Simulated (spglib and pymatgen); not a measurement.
## Ba2ZnReO6: one structure

Space group Fm-3m (No. 225); a = 8.2122 Å, b = 8.2122 Å, c = 8.2122 Å, α = 90.00°, β = 90.00°, γ = 90.00°

```json
[
 {"atom": "Ba", "site": "8c", "symmetry": "-43m", "x": "0.2500", "y": "0.2500", "z": "0.2500"},
 {"atom": "Zn", "site": "4a", "symmetry": "m-3m", "x": "0.0000", "y": "0.0000", "z": "0.0000"},
 {"atom": "Re", "site": "4b", "symmetry": "m-3m", "x": "0.5000", "y": "0.5000", "z": "0.5000"},
 {"atom": "O", "site": "24e", "symmetry": "4m.m", "x": "0.0000", "y": "0.0000", "z": "0.2625"}
]
```

Task: Which lines does a powder of this crystal give with Cu Kα radiation (λ = 1.54184 Å)?

Result: Simulated powder pattern, Cu Kα, λ = 1.54184 Å (kinematic, ideal powder, no thermal factors, no anomalous dispersion; the 30 strongest lines at most, above 1 %, up to 2θ = 90°):

| 2θ (°) | d (Å) | I/Imax (%) | hkl |
|---|---|---|---|
| 18.72 | 4.741 | 14 | (111) |
| 30.80 | 2.903 | 100 | (220) |
| 36.28 | 2.476 | 6.9 | (311) |
| 37.95 | 2.371 | 1.6 | (222) |
| 44.11 | 2.053 | 29 | (400) |
| 48.31 | 1.884 | 2.8 | (331) |
| 54.76 | 1.676 | 40 | (422) |
| 58.39 | 1.580 | 3.0 | (511)+(333) |
| 64.15 | 1.452 | 18 | (440) |
| 67.47 | 1.388 | 2.9 | (531) |
| 72.84 | 1.298 | 18 | (620) |
| 81.14 | 1.185 | 6.1 | (444) |
| 84.20 | 1.150 | 1.8 | (551)+(711) |
| 89.26 | 1.097 | 22 | (642) |

The structure is the DFT-relaxed one (GGA, GGA+U or r2SCAN) of Materials Project entry mp-549970. Worked out with spglib and pymatgen to 0.01 Å.
